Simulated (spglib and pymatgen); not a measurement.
# Lu$_{3}$(SiNi$_{3}$)$_{2}$: one structure

Lu3(SiNi3)2: cubic, a = 8.6213 Å, b = 8.6213 Å, c = 8.6213 Å, α = 90.00°, β = 90.00°, γ = 90.00°.

Task: Compute d for (2 -1 0) and (3 -1 3) and their interplanar angle.

Result: d(2 -1 0) = 3.856 Å, d(3 -1 3) = 1.978 Å, angle between normals 44.1°; both lie in the zone [-3 -6 1].

Task: Compute d for (-1 2 1) and (201) and their interplanar angle.

Result: d(-1 2 1) = 3.520 Å, d(201) = 3.856 Å, angle between normals 100.5°; both lie in the zone [2 3 -4].

Task: Compute d for (1 1 -2) and (121) and their interplanar angle.

Result: d(1 1 -2) = 3.520 Å, d(121) = 3.520 Å, angle between normals 80.4°; both lie in the zone [5 -3 1].

The structure is the DFT-relaxed one (GGA, GGA+U or r2SCAN) of Materials Project entry mp-1191707. Worked out with spglib and pymatgen to 0.01 Å.
